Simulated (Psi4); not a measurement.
Psi4 input (wB97X-D/6-311+G**):

```
memory 1500 MB

molecule {
1 1
Be   -0.00000000   -0.00000000   -0.91584085
F     0.00000000    0.00000000    0.40704038
symmetry c1
no_reorient
no_com
}

set {
  basis 6-311+G**
  reference rks
  scf_type pk
  dft_radial_points 99
  dft_spherical_points 590
  e_convergence 1e-8
  d_convergence 1e-7
  maxiter 150
}

e = energy('wb97x-d')
print_out(f'\nFINAL {e:.10f} DIPOLE {variable("CURRENT DIPOLE")[0]:.6f} {variable("CURRENT DIPOLE")[1]:.6f} {variable("CURRENT DIPOLE")[2]:.6f}\n')
```

Task: What final total energy does it give?

Result: -114.28186 Eh.
